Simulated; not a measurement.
Input (PBE/def2-SVP):

Input for the program:
```yaml
crystal:
  periodic: [false, false, false]
  atoms:
    - {symbol: C, position_ang: [1.93167300, -0.23326600, 0.04954200]}
    - {symbol: C, position_ang: [0.62367000, -0.46997200, -0.30476800]}
    - {symbol: O, position_ang: [0.14385400, -1.35576800, -1.08410700]}
    - {symbol: C, position_ang: [-0.40748200, 0.47185200, 0.33305900]}
    - {symbol: O, position_ang: [-0.16589300, 1.38616200, 1.10608100]}
    - {symbol: C, position_ang: [-1.84424900, 0.18758000, -0.07585200]}
    - {symbol: H, position_ang: [2.72525600, -0.85110800, -0.35437400]}
    - {symbol: H, position_ang: [2.17803900, 0.56792400, 0.73121700]}
    - {symbol: H, position_ang: [-1.93564500, 0.24877400, -1.16158200]}
    - {symbol: H, position_ang: [-2.10172200, -0.84158200, 0.17996400]}
    - {symbol: H, position_ang: [-2.51129100, 0.89568500, 0.41709200]}
basis:
  gaussian:
    orbitals: def2-SVP
hamiltonian:
  xc: {name: PBE}
total_charge: -1
output: {forces: true}
```

Output:

```
Functional definition: PBE
integrals: 0.05 GiB planned
1208 factors; their error is unknown
mean field: 0.32 GiB planned
mean field evaluation 1: about -8299.2604 eV, gradient 5.9e1 eV
mean field evaluation 2: about -8266.0367 eV, gradient 1.1e2 eV
mean field evaluation 4: about -8307.2025 eV, gradient 1.6e1 eV
mean field evaluation 8: about -8307.7257 eV, gradient 5.7e-1 eV
mean field evaluation 16: about -8307.6652 eV, gradient 9.2e-4 eV
mean field -8307.66515924 eV, -305.3010634643 hartree, gradient 9.3e-6 eV, S^2 0.000000; 0 other end points of the search recorded, 0 dependent functions left out
the calculation of the forces begins
reference -8307.66518598 eV, -305.3010644469 hartree; 23, 23 occupied and 86, 86 virtual orbitals, 1208 factors
Total energy: -8307.66518598 eV, -305.3010644469 hartree
Atom 0 at     1.931673    -0.233266     0.049542 Å, force     0.384147     0.146211     0.166390 eV/Å
Atom 1 at     0.623670    -0.469972    -0.304768 Å, force    -0.839204    -0.209628    -0.274267 eV/Å
Atom 2 at     0.143854    -1.355768    -1.084107 Å, force    -0.214703    -0.323862    -0.289801 eV/Å
Atom 3 at    -0.407482     0.471852     0.333059 Å, force     0.092231    -0.447860    -0.352585 eV/Å
Atom 4 at    -0.165893     1.386162     1.106081 Å, force     0.219261     0.867911     0.732548 eV/Å
Atom 5 at    -1.844249     0.187580    -0.075852 Å, force     0.262501     0.042806     0.067287 eV/Å
Atom 6 at     2.725256    -0.851108    -0.354374 Å, force     0.473566    -0.391535    -0.259599 eV/Å
Atom 7 at     2.178039     0.567924     0.731217 Å, force     0.154600     0.534368     0.453452 eV/Å
Atom 8 at    -1.935645     0.248774    -1.161582 Å, force    -0.045861    -0.029793    -0.597037 eV/Å
Atom 9 at    -2.101722    -0.841582     0.179964 Å, force    -0.129648    -0.579887     0.079785 eV/Å
Atom 10 at    -2.511291     0.895685     0.417092 Å, force    -0.356890     0.391269     0.273827 eV/Å
Dipole moment:    -0.569833     0.276916     0.154524 e Å
```

The dipole moment of an ion depends on the origin.

The geometry given is a B3LYP-D3(BJ)/def2-TZVP minimum.
